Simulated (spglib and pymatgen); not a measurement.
Space group C2/m (No. 12); a = 7.9669 Å, b = 8.0708 Å, c = 5.7346 Å, α = γ = 90.00°, β = 133.64°

| atom | site | symmetry | x | y | z |
|---|---|---|---|---|---|
| La | 4i | m | 0.2496 | 0.0000 | 0.5069 |
| Ta | 4e | -1 | 0.2500 | 0.2500 | 0.0000 |
| N | 4h | 2 | 0.5000 | 0.2688 | 0.5000 |
| N | 4i | m | 0.3256 | 0.0000 | 0.0315 |
| O | 4g | 2 | 0.0000 | 0.1891 | 0.0000 |

Problem. Decompose the zone-centre vibrations into irreducible representations and say which are IR or Raman active.

Solution. Point group 2/m, 10 atoms in the primitive cell, 30 modes. Γ = 6Ag + 6Bg + 7Au + 11Bu. Acoustic: Au + 2Bu. IR active: 6Au + 9Bu. Raman active: 6Ag + 6Bg. Silent: none. (Labels as in phonopy's character tables, standard setting.)

Problem. State what symmetry allows for the dielectric, piezoelectric and elastic tensors.

Solution. 
```
Property                                                                                                     Value
------------------------  ----------------------------------------------------------------------------------------
Point group                                                                                                    2/m
Centre of inversion                                                                                            yes
Chiral (Sohncke) group                                                                                          no
Spontaneous polarisation                                                                                 forbidden
Dielectric tensor                                                       4 independent; non-zero ε11, ε22, ε33, ε13
Piezoelectric tensor                                                                                      all zero
Elastic tensor            13 independent; non-zero C11, C12, C13, C15, C22, C23, C25, C33, C35, C44, C46, C55, C66
```

(Cartesian frame: b along y, a along x; Voigt indices.)

Coordinates from mp-550514 of the Materials Project (computed, not measured). Analysis: spglib and pymatgen, 0.01 Å.
